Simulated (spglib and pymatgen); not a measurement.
Space group P6₃/mmc (No. 194); a = 7.472 Å, b = 7.472 Å, c = 5.847 Å, α = 90.00°, β = 90.00°, γ = 120.00°

| atom | site | symmetry | x | y | z |
|---|---|---|---|---|---|
| Pm | 6h | mm2 | 0.1666 | 0.3332 | 0.2500 |
| Nd | 2d | -6m2 | 0.6667 | 0.3333 | 0.2500 |

All Pm atoms are moved by 0.15 Å along [010], the rest is kept.

### Question
Which space group has the crystal after this change?

### Answer
Orthorhombic, point group mm2 (order 4, from 24), Pearson symbol oS16. Sites in one of the equivalent settings:

Space group Ama2 (No. 40); a = 5.8466 Å, b = 12.9412 Å, c = 7.4716 Å, α = β = γ = 90.00°

```json
[
 {"atom": "Pm", "site": "4b", "symmetry": "m..", "x": "0.2500", "y": "0.0833", "z": "0.2700"},
 {"atom": "Pm", "site": "4b", "symmetry": "m..", "x": "0.2500", "y": "0.0833", "z": "0.7701"},
 {"atom": "Pm", "site": "4b", "symmetry": "m..", "x": "0.7500", "y": "0.1666", "z": "0.0201"},
 {"atom": "Nd", "site": "4b", "symmetry": "m..", "x": "0.2500", "y": "0.3333", "z": "0.0000"}
]
```

Coordinates from mp-1186527 of the Materials Project (computed, not measured). Worked out with spglib and pymatgen to 0.01 Å.
